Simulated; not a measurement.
Dissociation curve of Br2, singlet.

Level of theory: the program with FIC MRCISD+Q on CASSCF(14,8)/cc-pVTZ, cores with 3d frozen.

Problem. Relative to R = 2.28 Å, what are the energies at R = 1.93, 2.69, 4.08, 5.54 Å?

Solution. 73.4 mEh at 1.93 Å, 20.9 mEh at 2.69 Å, 71.3 mEh at 4.08 Å, 72.5 mEh at 5.54 Å.
